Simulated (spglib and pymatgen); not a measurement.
**Sb₃ClO₄ structure problem**

Space group P2/c (No. 13); a = 9.7448 Å, b = 5.3273 Å, c = 5.6208 Å, α = γ = 90.00°, β = 94.99°

| atom | site | symmetry | x | y | z |
|---|---|---|---|---|---|
| Sb | 4g | 1 | 0.2065 | 0.7066 | 0.3000 |
| Sb | 2f | 2 | 0.5000 | 0.1819 | 0.2500 |
| Cl | 2e | 2 | 0.0000 | 0.2955 | 0.2500 |
| O | 4g | 1 | 0.6166 | 0.0843 | 0.6019 |
| O | 4g | 1 | 0.2915 | 0.5289 | 0.0427 |

Problem. Which reflections appear in the electron diffraction pattern down [011]?

Solution. one of each Friedel pair, out to 0.53 1/Å (kinematic intensities, thin crystal, no double diffraction; above 0.5 % of the strongest):

```csv
hkl,g (1/Å),d (Å),I (%)
100,0.103,9.708,3.5
200,0.206,4.854,5.2
0 1 -1,0.259,3.860,5.3
1 1 -1,0.273,3.663,29
1 -1 1,0.285,3.515,0.6
300,0.309,3.236,23
2 1 -1,0.321,3.113,86
2 -1 1,0.341,2.936,100
3 1 -1,0.391,2.556,8.4
400,0.412,2.427,37
3 -1 1,0.415,2.410,2.9
4 1 -1,0.473,2.112,10
500,0.515,1.942,10
0 2 -2,0.518,1.930,43
1 2 -2,0.522,1.915,5.2
1 -2 2,0.534,1.871,5.5
```

Coordinates from mp-29591 of the Materials Project (computed, not measured). Worked out with spglib and pymatgen to 0.01 Å.
